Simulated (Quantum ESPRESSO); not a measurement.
**Worked example: self-consistent single point of AgI (F-43m, 2 atoms in the cell) in Quantum ESPRESSO**

Method: LDA (PZ), GBRV 1.5 ultrasoft (LDA) pseudopotentials (plane waves; Quantum ESPRESSO).

This input was run:

```fortran
&control
 calculation = 'scf'
 prefix = 'AgI'
 outdir = './tmp'
 pseudo_dir = './'
 verbosity = 'high'
 tprnfor = .true.
 tstress = .true.
/
&system
 ibrav = 2
 celldm(1) = 12.3446359091
 nat = 2
 ntyp = 2
 ecutwfc = 40
 ecutrho = 320
 occupations = 'smearing'
 smearing = 'fd'
 degauss = 0.0036749
/
&electrons
 conv_thr = 1.0d-9
 mixing_beta = 0.7
/
ATOMIC_SPECIES
Ag   107.8682  ag_lda_v1.4.uspp.F.UPF
I    126.9045  i_lda_v1.uspp.F.UPF
ATOMIC_POSITIONS angstrom
Ag    0.0000000000    0.0000000000    0.0000000000
I    -1.6331250000    1.6331250000    1.6331250000
K_POINTS automatic
3 3 3  0 0 0
```

Output, abridged:

```
     G-vector sticks info
     --------------------
     sticks:   dense  smooth     PW     G-vecs:    dense   smooth      PW
     Sum        1675     847    241                45527    16145    2445

     bravais-lattice index     =            2
     lattice parameter (alat)  =      12.3446  a.u.
     unit-cell volume          =     470.2999 (a.u.)^3
     number of atoms/cell      =            2
     number of atomic types    =            2
     number of electrons       =        26.00
     number of Kohn-Sham states=           17
     kinetic-energy cutoff     =      40.0000  Ry
     charge density cutoff     =     320.0000  Ry
     scf convergence threshold =      1.0E-09
     mixing beta               =       0.7000
     number of iterations used =            8  plain     mixing
     Exchange-correlation= SLA  PZ   NOGX NOGC
                           (   1   1   0   0   0   0   0)

     crystal axes: (cart. coord. in units of alat)
               a(1) = (  -0.500000   0.000000   0.500000 )
               a(2) = (   0.000000   0.500000   0.500000 )
               a(3) = (  -0.500000   0.500000   0.000000 )

     reciprocal axes: (cart. coord. in units 2 pi/alat)
               b(1) = ( -1.000000 -1.000000  1.000000 )
               b(2) = (  1.000000  1.000000  1.000000 )
               b(3) = ( -1.000000  1.000000 -1.000000 )

     ./ag_lda_v1.4.uspp.F.UPF
     Pseudo is Ultrasoft + core correction, Zval = 19.0
     Using radial grid of  887 points,  6 beta functions with:
     Q(r) pseudized with  6 coefficients,  rinner =    1.300   1.300   1.300
                                                       1.300   1.300

     ./i_lda_v1.uspp.F.UPF
     Pseudo is Ultrasoft + core correction, Zval =  7.0
     Using radial grid of  893 points,  6 beta functions with:
     Q(r) pseudized with  8 coefficients,  rinner =    1.500   1.500   1.500
                                                       1.500   1.500

     atomic species   valence    mass     pseudopotential
     Ag               19.00   107.86820     Ag( 1.00)
     I                 7.00   126.90450     I ( 1.00)

     24 Sym. Ops. (no inversion) found

     point group T_d (-43m)
     there are  5 classes
   Cartesian axes

     site n.     atom                  positions (alat units)
         1        Ag     tau(   1) = (   0.0000000   0.0000000   0.0000000  )
         2        I      tau(   2) = (  -0.2500000   0.2500000   0.2500000  )

   Crystallographic axes

     site n.     atom                  positions (cryst. coord.)
         1        Ag     tau(   1) = (  0.0000000  0.0000000  0.0000000  )
         2        I      tau(   2) = (  0.2500000  0.2500000  0.2500000  )

     number of k points=     4  Fermi-Dirac smearing, width (Ry)=  0.0037
                       cart. coord. in units 2pi/alat
        k(    1) = (   0.0000000   0.0000000   0.0000000), wk =   0.0740741
        k(    2) = (  -0.3333333   0.3333333  -0.3333333), wk =   0.5925926
        k(    3) = (   0.0000000   0.6666667   0.0000000), wk =   0.4444444
        k(    4) = (   0.6666667  -0.0000000   0.6666667), wk =   0.8888889

     Dense  grid:    45527 G-vectors     FFT dimensions: (  50,  50,  50)

     Smooth grid:    16145 G-vectors     FFT dimensions: (  36,  36,  36)

     Initial potential from superposition of free atoms

     starting charge      25.4999, renormalised to      26.0000

     Self-consistent Calculation

     iteration #  1     ecut=    40.00 Ry     beta= 0.70
     Davidson diagonalization with overlap

---- Real-time Memory Report at c_bands before calling an iterative solver
           186 MiB given to the printing process from OS
            35 MiB allocation reported by mallinfo(arena+hblkhd)
------------------
     ethr =  1.00E-02,  avg # of iterations =  3.2

     total energy              =    -359.82073282 Ry
     estimated scf accuracy    <       0.98631146 Ry

     iteration #  2     ecut=    40.00 Ry     beta= 0.70
     Davidson diagonalization with overlap

---- Real-time Memory Report at c_bands before calling an iterative solver
           196 MiB given to the printing process from OS
            48 MiB allocation reported by mallinfo(arena+hblkhd)
------------------
     ethr =  3.79E-03,  avg # of iterations =  2.0

     total energy              =    -360.21019485 Ry
     estimated scf accuracy    <       1.34234256 Ry

     iteration #  3     ecut=    40.00 Ry     beta= 0.70
     Davidson diagonalization with overlap

---- Real-time Memory Report at c_bands before calling an iterative solver
           196 MiB given to the printing process from OS
            49 MiB allocation reported by mallinfo(arena+hblkhd)
------------------
     ethr =  3.79E-03,  avg # of iterations =  2.0

     total energy              =    -360.40734899 Ry
     estimated scf accuracy    <       0.02943901 Ry

   [... 4 blocks of this kind left out ...]

     iteration #  8     ecut=    40.00 Ry     beta= 0.70
     Davidson diagonalization with overlap

---- Real-time Memory Report at c_bands before calling an iterative solver
           198 MiB given to the printing process from OS
            51 MiB allocation reported by mallinfo(arena+hblkhd)
------------------
     ethr =  2.57E-09,  avg # of iterations =  2.0

     total energy              =    -360.41106255 Ry
     estimated scf accuracy    <       0.00000003 Ry

     iteration #  9     ecut=    40.00 Ry     beta= 0.70
     Davidson diagonalization with overlap

---- Real-time Memory Report at c_bands before calling an iterative solver
           198 MiB given to the printing process from OS
            52 MiB allocation reported by mallinfo(arena+hblkhd)
------------------
     ethr =  1.07E-10,  avg # of iterations =  2.0

     End of self-consistent calculation

          k = 0.0000 0.0000 0.0000 (  1989 PWs)   bands (ev):

   -85.3190 -48.8979 -48.8979 -48.8979  -7.7184   0.9098   0.9098   0.9098
     2.0099   2.0099   5.0763   5.0763   5.0763   6.0990  10.7187  10.7187
    10.7187

     occupation numbers
     1.0000   1.0000   1.0000   1.0000   1.0000   1.0000   1.0000   1.0000
     1.0000   1.0000   1.0000   1.0000   1.0000   0.0001   0.0000   0.0000
     0.0000

          k =-0.3333 0.3333-0.3333 (  2006 PWs)   bands (ev):

   -85.3190 -48.8984 -48.8981 -48.8981  -7.5105   0.8749   1.0394   1.0394
     2.0174   2.0174   2.7497   4.5392   4.5392   7.5761  11.1196  11.2345
    11.2345

     occupation numbers
     1.0000   1.0000   1.0000   1.0000   1.0000   1.0000   1.0000   1.0000
     1.0000   1.0000   1.0000   1.0000   1.0000   0.0000   0.0000   0.0000
     0.0000

   [... 2 blocks of this kind left out ...]

     the Fermi energy is     5.6151 ev

!    total energy              =    -360.41106255 Ry
     estimated scf accuracy    <          6.9E-10 Ry
     smearing contrib. (-TS)   =      -0.00000038 Ry
     internal energy E=F+TS    =    -360.41106217 Ry

     The total energy is F=E-TS. E is the sum of the following terms:
     one-electron contribution =    -240.79365340 Ry
     hartree contribution      =     125.99148033 Ry
     xc contribution           =     -76.05278118 Ry
     ewald contribution        =    -169.55610792 Ry

     convergence has been achieved in   9 iterations

     Forces acting on atoms (cartesian axes, Ry/au):

     atom    1 type  1   force =     0.00000000    0.00000000   -0.00000000
     atom    2 type  2   force =     0.00000000    0.00000000    0.00000000

     Total force =     0.000000     Total SCF correction =     0.000000

          total   stress  (Ry/bohr**3)                   (kbar)     P=      -26.54
  -0.00018041  -0.00000000  -0.00000000          -26.54       -0.00       -0.00
  -0.00000000  -0.00018041  -0.00000000           -0.00      -26.54       -0.00
  -0.00000000  -0.00000000  -0.00018041           -0.00       -0.00      -26.54

   JOB DONE.
```

The run converged in 9 iterations.

The starting cell has typed, rounded lattice constants, without a prior relaxation at this level. Its lattice was rescaled by up to half a per cent.
